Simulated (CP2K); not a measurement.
CP2K run on TiO2 (P1, 6 atoms in the cell): self-consistent single point.

Method: PBEsol, GPW, DZVP-MOLOPT-SR-GTH basis, GTH-PBE potentials (GTH_POTENTIALS) (CP2K 2026.2).

```yaml
crystal:
  lattice:
    - [5.50145, 0.00000, 0.00000]
    - [2.90075, 4.67457, 0.00000]
    - [-4.20110, -2.33728, 2.67466]
  atoms:
    - { symbol: Ti, position: [0.99557, 0.00044, 0.01477] }
    - { symbol: Ti, position: [0.77907, 0.25483, 0.52901] }
    - { symbol: O, position: [0.94691, 0.43021, 0.47585] }
    - { symbol: O, position: [0.22622, 0.25213, 0.03553] }
    - { symbol: O, position: [0.77398, 0.77715, 0.97803] }
    - { symbol: O, position: [0.52825, 0.03524, 0.46681] }
```

Reference input (self-consistent single point, DFT PBEsol, GPW, DZVP-MOLOPT-SR-GTH basis, GTH-PBE potentials (GTH_POTENTIALS)): CUTOFF = 600 Ry; REL_CUTOFF = 60 Ry; SMEAR/METHOD = FERMI_DIRAC; ELECTRONIC_TEMPERATURE = 580.23 K; KPOINTS/SCHEME = MACDONALD 4 4 5 0.125 0.125 0; XC_FUNCTIONAL = PBE:PBESOL; Ti/BASIS_SET = DZVP-MOLOPT-SR-GTH; Ti/POTENTIAL = GTH-PBE-q12; O/BASIS_SET = DZVP-MOLOPT-SR-GTH; O/POTENTIAL = GTH-PBE-q6; METHOD = GPW; EPS_DEFAULT = 1e-11. This run's input differs from it in these lines:

```diff
@@ -16,3 +16,3 @@
     &MGRID
-      CUTOFF 600
+      CUTOFF 300
       REL_CUTOFF 60
```

Output (repeated stretches shortened):

```
 SCF WAVEFUNCTION OPTIMIZATION

  Step     Update method      Time    Convergence         Total energy    Change
     1 NoMix/Diag. 0.20E+00      -     2.01386816      -180.8768934859 -1.81E+02
     2 Broy./Diag. 0.20E+00      -     0.22461391      -177.7683762054  3.11E+00
     3 Broy./Diag. 0.20E+00      -     0.15257718      -180.0130848515 -2.24E+00
     4 Broy./Diag. 0.20E+00      -     0.05908408      -180.5247648376 -5.12E-01
     5 Broy./Diag. 0.20E+00      -     0.01879582      -180.4542448076  7.05E-02
     6 Broy./Diag. 0.20E+00      -     0.00541924      -180.6058246739 -1.52E-01
   [... 8 lines left out ...]
    15 Broy./Diag. 0.20E+00      -     0.00000120      -180.5101128134  2.38E-05
    16 Broy./Diag. 0.20E+00      -     0.00000038      -180.5101083591  4.45E-06
    17 Broy./Diag. 0.20E+00      -     0.00000025      -180.5101172832 -8.92E-06
    18 Broy./Diag. 0.20E+00      -     0.00000003      -180.5101242150 -6.93E-06
  *** SCF run converged in    18 steps ***

  Overlap energy of the core charge distribution:               0.00000000000112
  Self energy of the core charge distribution:               -379.90298629198736
  Core Hamiltonian energy:                                    100.96787555340811
  Hartree energy:                                             126.72039669103840
  Exchange-correlation energy:                                -28.29541016741629
  Electronic entropic energy:                                  -0.00000000001104
  Fermi energy:                                                 0.24323048677452

  Total energy:                                              -180.51012421496711
  Total energy (extrapolated to T->0):                       -180.51012421496159

   [... lines left out ...]

 STRESS| Analytical stress tensor [bar]
 STRESS|                        x                   y                   z
 STRESS|      x       -1.40952710699E+04   1.25025680911E+03  -3.81266159850E+04
 STRESS|      y        1.25025680911E+03   3.24901028628E+04   5.04650825204E+04
 STRESS|      z       -3.81266159850E+04   5.04650825204E+04   1.15948631821E+04
 STRESS| 1/3 Trace                                             9.99656499165E+03
```

The run converged in 18 iterations. Against the reference run the free energy falls by 1.4 meV/atom, the pressure goes from 0.87 to 1.00 GPa, the largest force goes from 1.456 to 1.469 eV/Å and the gap on the mesh stays at 1.937 eV.

The starting cell comes from a database of computed structures (which also holds hypothetical and non-ambient phases and stackings), without a prior relaxation at this level. Its atoms were displaced at random from the sites of space group no. 141. Values carry the incompleteness of an atom-centred basis. The potentials were made for another functional than the one used. Forces in this geometry exceed 1 eV/Å.

Cost on one core of a shared machine: roughly 90 s.
